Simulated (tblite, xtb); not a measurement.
C3H7Se (SMILES [CH2][Se]CC), doublet, geometry from GFN2-xTB. Base run: GFN1-xTB (xtb).

Geometry (Å):
```xyz
11

C      1.4688    -0.2543     0.8654
Se     0.4155    -0.0538    -0.6163
C     -1.1808     0.7097     0.2660
C     -1.8327    -0.2840     1.2066
H      2.4285    -0.7106     0.7001
H      1.3987     0.4950     1.6364
H     -0.8441     1.6016     0.7982
H     -1.8563     1.0063    -0.5372
H     -1.1188    -0.6177     1.9571
H     -2.6787     0.1801     1.7107
H     -2.1891    -1.1549     0.6600
```
Charge 0, spin multiplicity 2.
All else is at xtb's defaults.
Base energy -13.38488 Eh.

Programs used: tblite, xtb; a row that names a program was run with it.

Each row names what was changed in the base input (with any setting that the change needs).

```json
[
 {"change": "base", "ΔE vs base (kJ/mol)": "0.00", "dipole (D)": "1.15", "G_solv (kcal/mol)": "-", "SCF cycles": "11"},
 {"change": "alpb = methanol", "ΔE vs base (kJ/mol)": "-11.77", "dipole (D)": "1.28", "G_solv (kcal/mol)": "-2.84", "SCF cycles": "10"},
 {"change": "alpb = ch2cl2", "ΔE vs base (kJ/mol)": "-16.07", "dipole (D)": "1.27", "G_solv (kcal/mol)": "-3.86", "SCF cycles": "10"},
 {"change": "etemp = 10000", "ΔE vs base (kJ/mol)": "-75.9", "dipole (D)": "1.18", "G_solv (kcal/mol)": "-", "SCF cycles": "11"},
 {"change": "etemp = 5000", "ΔE vs base (kJ/mol)": "-6.21", "dipole (D)": "1.15", "G_solv (kcal/mol)": "-", "SCF cycles": "11"},
 {"change": "acc = 0.1", "ΔE vs base (kJ/mol)": "0.00", "dipole (D)": "1.15", "G_solv (kcal/mol)": "-", "SCF cycles": "12"},
 {"change": "acc = 30", "ΔE vs base (kJ/mol)": "0.00", "dipole (D)": "1.15", "G_solv (kcal/mol)": "-", "SCF cycles": "9"},
 {"change": "acc = 1000", "ΔE vs base (kJ/mol)": "0.01", "dipole (D)": "1.13", "G_solv (kcal/mol)": "-", "SCF cycles": "6"},
 {"change": "program = tblite; method = gfn1; option = (--efield, 0,0,0.1)", "ΔE vs base (kJ/mol)": "0.73", "dipole (D)": "-", "G_solv (kcal/mol)": "-", "SCF cycles": "-"},
 {"change": "alpb = hexane", "ΔE vs base (kJ/mol)": "-12.57", "dipole (D)": "1.21", "G_solv (kcal/mol)": "-3.01", "SCF cycles": "10"},
 {"change": "etemp = 3000", "ΔE vs base (kJ/mol)": "-0.40", "dipole (D)": "1.15", "G_solv (kcal/mol)": "-", "SCF cycles": "11"}
]
```

ALPB and GBSA are two models with their own fitted parameters for each solvent, which aren't always the measured dielectric constant.
